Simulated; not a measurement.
## Unnamed-code run on PtSb₂ (Pa-3, 12 atoms in the cell): self-consistent single point

Level of theory: PBE, PAW files (plane waves; the unnamed code).

Input:

Input for the unnamed code:
```yaml
crystal:
  lattice:
    - [6.460608, 0.000000, 0.000000]
    - [0.000000, 6.460608, 0.000000]
    - [0.000000, 0.000000, 6.460608]
  atoms:
    - { symbol: Sb, position_ang: [4.037880, 5.653032, 0.807576] }
    - { symbol: Sb, position_ang: [0.807576, 4.037880, 5.653032] }
    - { symbol: Sb, position_ang: [4.037880, 4.037880, 4.037880] }
    - { symbol: Sb, position_ang: [2.422728, 2.422728, 2.422728] }
    - { symbol: Sb, position_ang: [5.653032, 0.807576, 4.037880] }
    - { symbol: Sb, position_ang: [5.653032, 2.422728, 0.807576] }
    - { symbol: Sb, position_ang: [0.807576, 5.653032, 2.422728] }
    - { symbol: Sb, position_ang: [2.422728, 0.807576, 5.653032] }
    - { symbol: Pt, position_ang: [0.000000, 3.230304, 3.230304] }
    - { symbol: Pt, position_ang: [3.230304, 0.000000, 3.230304] }
    - { symbol: Pt, position_ang: [0.000000, 0.000000, 0.000000] }
    - { symbol: Pt, position_ang: [3.230304, 3.230304, 0.000000] }
basis:
  ecutwfc: 420.0
kpoints:
  mp_grid: { grid: [3, 3, 3] }
hamiltonian:
  xc: pbe
  pseudopotentials: { paw: { folder: ./paw }, kind: paw }
scf:
  occupations: { method: gaussian, width: 0.02 }
output:
  forces: true
  eigenvalues: true
  stress: true
```

Log, with long lists cut:

```
WARN dft: RAYON_NUM_THREADS=1 ignored (pool sized by the plan → 1); use --threads N
Pseudopotentials: kind: paw
Pseudopotential: Sb, paw, valence charge 15
Pseudopotential: Pt, paw, valence charge 18
Crystal: 12 atoms, lattice volume = 269.662 Å³
Basis set: ecut = 420 eV, 5257 PW (Γ), exchange–correlation on 90×90×90 points (8 copies of the dense FFT grid, shifted against one another)
Bands: 116, of which v1, the nominal top of the filled ones, is band 96 counted from 1 (95 counted from 0)
Symmetry: 24 space group operations
Space group: Pa-3 (ITA 205), of the structure as read, at distance tolerance 6.5e-5 Å
k-points: 4 of 27
Initial density: superposition of atomic densities (chi_scale 0.1, normalization cell, long waves kept (reshape's long-wave potential 0.00 eV rms))
Initial wavefunctions: pseudopotential atomic-orbital guess
Eigensolver: davidson
Functional: x = pbe(κ = 0.804, μ = 0.2195149727645171), c = pbe(β = 0.06672455060314922)
SCF iter   1: F=—  HF=-101985.594414 eV  |F-HF|=—  |Δ(HF+E_count)|=         —  Δρ=8.77e-2  dr2=2.77e1  ethr=3.10e-3  ⟨swp⟩=5.8  Hψ=1688  notcnv=0  defer=11
all-band conjugate gradients solve this SCF's bands
preconditioner: auto → Resta (q_TF=auto, 2.578 Å⁻¹)
SCF iter   2: F=—  HF=-101981.503239 eV  |F-HF|=—  |Δ(HF+E_count)|=    4.09e0  Δρ=3.89e-2  dr2=5.28e0  ethr=3.10e-3  ⟨swp⟩=2.0  Hψ=661  notcnv=0  defer=59
SCF iter   3: F=—  HF=-101980.646032 eV  |F-HF|=—  |Δ(HF+E_count)|=   8.57e-1  Δρ=5.95e-3  dr2=6.41e-2  ethr=2.75e-3  ⟨swp⟩=2.0  Hψ=539  notcnv=0  defer=62
SCF iter   4: F=—  HF=-101980.645630 eV  |F-HF|=—  |Δ(HF+E_count)|=   4.01e-4  Δρ=1.26e-3  dr2=5.27e-3  ethr=3.34e-5  ⟨swp⟩=2.8  Hψ=934  notcnv=0  defer=59
SCF iter   5: F=—  HF=-101980.645222 eV  |F-HF|=—  |Δ(HF+E_count)|=   4.08e-4  Δρ=2.96e-4  dr2=3.08e-4  ethr=2.75e-6  ⟨swp⟩=2.0  Hψ=530  notcnv=0  defer=59
SCF iter   6: F=—  HF=-101980.645258 eV  |F-HF|=—  |Δ(HF+E_count)|=   3.52e-5  Δρ=7.40e-5  dr2=1.58e-5  ethr=1.60e-7  ⟨swp⟩=2.0  Hψ=728  notcnv=0  defer=59
SCF iter   7: F=—  HF=-101980.645124 eV  |F-HF|=—  |Δ(HF+E_count)|=   1.33e-4  Δρ=2.36e-5  dr2=1.52e-6  ethr=8.22e-9  ⟨swp⟩=2.0  Hψ=728  notcnv=0  defer=59
SCF iter   8: F=-101980.645125 eV  HF=-101980.645125 eV  |F-HF|=1.19e-8  |Δ(HF+E_count)|=   5.46e-7  Δρ=4.01e-6  dr2=4.61e-8  ethr=5.21e-11  ⟨swp⟩=10.5  Hψ=2680  notcnv=0
SCF 1 converged in 8 iterations: F = -101980.645125 eV  dr2 = 4.61e-8
SCF converged after 8 iterations
Free energy (F): -101980.645125 eV
Harris-Foulkes:  -101980.645125 eV  (|F-HF|=1.19e-8)
Internal energy: -101980.640997 eV  (E = F + TS)
E sigma→0 (E₀):  -101980.643061 eV
Entropy (-TS):   -0.004128 eV (-0.344 meV/atom)
Fermi energy:    14.669642 eV
--- Per-component energies (eV) ---
  E_band       = -1969.087743
  E_kinetic    = 3700.827459
  E_local      = -19447.645570  (includes V_loc(G=0)·N_el)
  E_nonlocal   = 3939.061848
  E_hartree    = 7903.836051
  E_xc         = -1724.290236
  E_vxc        = -1818.749255  (∫ρ·V_xc dr)
  E_paw        = -74299.181629  (= ΣΔE_a)
  E_vpaw       = -4150.256082  (= ΣTr[D̂ρ^β])
  E_aug_tail   = 0.005523  (compensation charges beyond the density's cutoff)
  E_ewald      = -22053.254444
  E_smearing   = -0.004128  (= −TS)
  E_closure    = -0.000000  (closes the sum)
  Σ components = -101980.645125   (vs F -101980.645125, Δ=0.00e0)
--- Forces (eV/Å), atoms counted from 1 ---
  atom   1  Sb     0.01776170    -0.01776170     0.01776170
  atom   2  Sb     0.01776170     0.01776170    -0.01776170
  atom   3  Sb     0.01776170     0.01776170     0.01776170
  atom   4  Sb    -0.01776170    -0.01776170    -0.01776170
  atom   5  Sb    -0.01776170     0.01776170     0.01776170
  atom   6  Sb    -0.01776170    -0.01776170     0.01776170
  atom   7  Sb     0.01776170    -0.01776170    -0.01776170
  atom   8  Sb    -0.01776170     0.01776170    -0.01776170
  atom   9  Pt     0.00000000    -0.00000000     0.00000000
  atom  10  Pt     0.00000000    -0.00000000     0.00000000
  atom  11  Pt     0.00000000    -0.00000000     0.00000000
  atom  12  Pt     0.00000000    -0.00000000     0.00000000
  max |Σ_I F_I| component: 4.16e-17 eV/Å
--- Stress (GPa, compression-positive) ---
        5.054820      -0.000000       0.000000
       -0.000000       5.054820       0.000000
        0.000000       0.000000       5.054820
  P = ⅓ Tr σ = 5.0548 GPa (50.548 kbar)
  The stress holds the Pulay correction. Without it, at fixed plane waves, as pw.x and ABINIT print it: P = 5.0180 GPa
--- Band table (eV) ---
  k-point 0: bands = ["-84.4190", "-84.4190", "-84.4190", "-84.4190", "-38.6138", "-38.6138", "-38.6138", "-38.6134", "-38.6134", "-38.6134", "-38.6134", "-38.6134", "-38.4853", "-38.4852", "-38.4852", "-38.4852", "-14.5556", "-14.5556", "-14.5556", [...]
  k-point 1: bands = ["-84.4190", "-84.4190", "-84.4190", "-84.4190", "-38.6138", "-38.6138", "-38.6137", "-38.6135", "-38.6134", "-38.6134", "-38.6134", "-38.6134", "-38.4853", "-38.4852", "-38.4852", "-38.4852", "-14.5550", "-14.5548", "-14.5522", [...]
  k-point 2: bands = ["-84.4190", "-84.4190", "-84.4190", "-84.4190", "-38.6138", "-38.6137", "-38.6136", "-38.6136", "-38.6135", "-38.6135", "-38.6134", "-38.6134", "-38.4853", "-38.4852", "-38.4852", "-38.4852", "-14.5534", "-14.5522", "-14.5520", [...]
  k-point 3: bands = ["-84.4190", "-84.4190", "-84.4190", "-84.4190", "-38.6138", "-38.6137", "-38.6137", "-38.6137", "-38.6134", "-38.6134", "-38.6134", "-38.6134", "-38.4853", "-38.4852", "-38.4852", "-38.4852", "-14.5512", "-14.5512", "-14.5512", [...]
```

The run converged in 8 iterations.

The starting cell has typed, rounded lattice constants, without a prior relaxation at this level. Its lattice was rescaled by a random factor within 2.5 % of one. Spin-orbit coupling is off. Spin polarisation is off. With a pressure of about 5 GPa the cell is away from its equilibrium volume at this level. The unnamed code's pressure includes its estimate of the finite-basis (Pulay) stress.
